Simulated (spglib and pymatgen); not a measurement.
Simulated powder pattern, Cu Kα1, λ = 1.54056 Å (kinematic, ideal powder, no thermal factors, no anomalous dispersion; the 14 strongest lines at most, above 1 %, up to 2θ = 90°):

| 2θ (°) | I/Imax (%) |
|---|---|
| 26.75 | 24 |
| 27.41 | 6.1 |
| 32.29 | 100 |
| 35.97 | 15 |
| 45.38 | 13 |
| 47.23 | 25 |
| 50.69 | 4.5 |
| 58.37 | 18 |
| 60.76 | 19 |
| 62.35 | 12 |
| 78.26 | 15 |
| 81.77 | 5.7 |
| 86.53 | 4.1 |
| 87.87 | 4.2 |

Which structure gives this pattern?
A. GdCBr, C2/m (No. 12), a = 7.0667 Å, b = 3.8505 Å, c = 10.3076 Å, α = γ = 90.00°, β = 100.02°
B. Pr2CBr, P6₃/mmc (No. 194), a = b = 3.8457 Å, c = 14.9700 Å, α = β = 90.00°, γ = 120.00°
C. YCBr, C2/m (No. 12), a = 6.9871 Å, b = 3.7888 Å, c = 10.1508 Å, α = γ = 90.00°, β = 99.37°
D. Pr4C2Cl5, Immm (No. 71), a = 3.8960 Å, b = 7.8841 Å, c = 17.3663 Å, α = β = γ = 90.00°

B, Pr2CBr, P6₃/mmc (No. 194), a = b = 3.8457 Å, c = 14.9700 Å, α = β = 90.00°, γ = 120.00°

Other candidates: GdCBr, DFT-relaxed, Materials Project mp-28755; Pr4C2Cl5, DFT-relaxed, Materials Project mp-570498; YCBr, DFT-relaxed, Materials Project mp-643367.

Coordinates from mp-568066 of the Materials Project (computed, not measured). Worked out with spglib and pymatgen to 0.01 Å.
